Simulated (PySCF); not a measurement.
Gas-phase reaction: 2 TaCl5 + O2 = 2 TaOCl3 + 4 Cl

Method: PySCF energies (xtb for GFN2) plus ideal-gas RRHO corrections (1 bar). † marks an energy on the PBE0/def2-TZVP geometry and frequencies; other levels use their own. Open shells (unrestricted): O2 (multiplicity 3), Cl (multiplicity 2, electronic degeneracy 6); the rest are closed-shell singlets. GFN2 has no spin-polarisation term. Spin-orbit splitting is ignored; it lowers the true energy and changes the entropy of Cl. Ta: scalar-relativistic def2 core potential, no spin-orbit coupling. The harmonic model lacks anharmonicity and excited electronic states, which grow with temperature; levels with a mode under 35 cm⁻¹ are left out. Soft modes under 120 cm⁻¹ make the harmonic entropy rough for TaCl5, TaOCl3.

ΔH° and ΔS° at 298 K: GFN2-xTB 665 kJ, 366 J/K; M06-2X/def2-TZVP† 501 kJ, 379 J/K; PBE/def2-TZVP† 555 kJ, 379 J/K; r2SCAN/def2-TZVP† 556 kJ, 379 J/K; LDA/def2-TZVP† 746 kJ, 379 J/K; ωB97X-V/def2-TZVP† 507 kJ, 379 J/K.

### Question
With the heat capacities included, give log10 K (1 bar) at 500, 1200, 1600, 2000, 2500 K from GFN2-xTB, M06-2X/def2-TZVP†, PBE/def2-TZVP†, r2SCAN/def2-TZVP†, LDA/def2-TZVP†, ωB97X-V/def2-TZVP†.

### Answer
```
T (K)  GFN2-xTB  M06-2X/def2-TZVP†  PBE/def2-TZVP†  r2SCAN/def2-TZVP†  LDA/def2-TZVP†  ωB97X-V/def2-TZVP†
-----  --------  -----------------  --------------  -----------------  --------------  ------------------
500       -50.4              -32.6           -38.2              -38.3           -58.2               -33.2
1200      -10.0               -2.1            -4.4               -4.5           -12.8                -2.4
1600       -2.7                3.3             1.6                1.5            -4.7                 3.1
2000        1.6                6.5             5.2                5.1             0.1                 6.4
2500        5.0                9.1             8.0                8.0             4.0                 9.0
```
